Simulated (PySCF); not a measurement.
Gas-phase reaction: InH₃ + 3 HBr ⇌ InBr₃ + 6 H

Energies from PySCF (xtb for GFN2), thermal terms from the rigid-rotor harmonic-oscillator model, ideal gas at 1 bar. † marks an energy on the PBE0/def2-TZVP geometry and frequencies; other levels use their own. CCSD(T) freezes the core. Open shells (unrestricted): H (multiplicity 2); the rest are closed-shell singlets. GFN2 has no spin-polarisation term. In: scalar-relativistic def2 core potential, no spin-orbit coupling. Br: all electrons, no relativistic terms. InH₃: computed as isolated molecules; such fragments, hydroxides, amides, oligomers or adducts are transient or little studied in the gas. CCSD(T) isn't extrapolated to the basis-set limit; its ΔH°(298 K) is 907.6 kJ in def2-SVP and 958.7 kJ in def2-TZVPP. The harmonic model lacks anharmonicity and excited electronic states, which grow with temperature; levels with a mode under 35 cm⁻¹ are left out. Soft modes under 120 cm⁻¹ make the harmonic entropy rough for InBr₃.

ΔH° and ΔS° at 298 K: CCSD(T)/def2-SVP† 908 kJ, 238 J/K; CCSD(T)/def2-TZVPP† 959 kJ, 238 J/K; GFN2-xTB 1143 kJ, 247 J/K; HF/def2-TZVP† 635 kJ, 238 J/K; PBE/def2-SVP 909 kJ, 240 J/K; LDA/def2-TZVP† 1042 kJ, 238 J/K.

Q: With the heat capacities included, give log10 K (1 bar) at 500, 600, 800, 1000, 1800 K from CCSD(T)/def2-SVP†, CCSD(T)/def2-TZVPP†, GFN2-xTB, HF/def2-TZVP†, PBE/def2-SVP, LDA/def2-TZVP†.

A: 
```json
[
 {"T (K)": "500", "CCSD(T)/def2-SVP†": "-82.0", "CCSD(T)/def2-TZVPP†": "-87.3", "GFN2-xTB": "-106.1", "HF/def2-TZVP†": "-53.4", "PBE/def2-SVP": "-82.0", "LDA/def2-TZVP†": "-96.0"},
 {"T (K)": "600", "CCSD(T)/def2-SVP†": "-65.9", "CCSD(T)/def2-TZVPP†": "-70.3", "GFN2-xTB": "-85.9", "HF/def2-TZVP†": "-42.1", "PBE/def2-SVP": "-65.9", "LDA/def2-TZVP†": "-77.5"},
 {"T (K)": "800", "CCSD(T)/def2-SVP†": "-45.6", "CCSD(T)/def2-TZVPP†": "-48.9", "GFN2-xTB": "-60.5", "HF/def2-TZVP†": "-27.8", "PBE/def2-SVP": "-45.6", "LDA/def2-TZVP†": "-54.3"},
 {"T (K)": "1000", "CCSD(T)/def2-SVP†": "-33.3", "CCSD(T)/def2-TZVPP†": "-36.0", "GFN2-xTB": "-45.2", "HF/def2-TZVP†": "-19.0", "PBE/def2-SVP": "-33.3", "LDA/def2-TZVP†": "-40.3"},
 {"T (K)": "1800", "CCSD(T)/def2-SVP†": "-11.1", "CCSD(T)/def2-TZVPP†": "-12.5", "GFN2-xTB": "-17.6", "HF/def2-TZVP†": "-3.1", "PBE/def2-SVP": "-11.1", "LDA/def2-TZVP†": "-14.9"}
]
```
